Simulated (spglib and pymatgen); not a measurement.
# WO3 in Pbcn

```cif
data_O24W8
_chemical_formula_sum 'W8 O24'
_space_group_name_H-M_alt 'Pbcn'
_space_group_IT_number 60
_space_group_name_Hall '-P 2n 2ab'
_cell_length_a 7.69379
_cell_length_b 7.75876
_cell_length_c 7.68588
_cell_angle_alpha 90.000
_cell_angle_beta 90.000
_cell_angle_gamma 90.000
loop_
_atom_site_label
_atom_site_type_symbol
_atom_site_symmetry_multiplicity
_atom_site_Wyckoff_symbol
_atom_site_fract_x
_atom_site_fract_y
_atom_site_fract_z
_atom_site_occupancy
W1 W 8 d 0.25936 0.26446 0.00664 1
O1 O 8 d 0.00200 0.24199 0.02160 1
O2 O 8 d 0.27190 0.25107 0.25188 1
O3 O 8 d 0.25735 0.00310 0.00100 1
```

Question: How many optical modes are there at Γ, of which symmetry, and which show in IR and Raman spectra?

Answer: Point group mmm, 32 atoms in the primitive cell, 96 modes. Γ = 12Ag + 12B1g + 12B2g + 12B3g + 12Au + 12B1u + 12B2u + 12B3u. Acoustic: B1u + B2u + B3u. IR active: 11B1u + 11B2u + 11B3u. Raman active: 12Ag + 12B1g + 12B2g + 12B3g. Silent: 12Au. (Labels as in phonopy's character tables, standard setting.)

The structure is the DFT-relaxed one (GGA, GGA+U or r2SCAN) of Materials Project entry mp-2383161. Worked out with spglib and pymatgen to 0.01 Å.
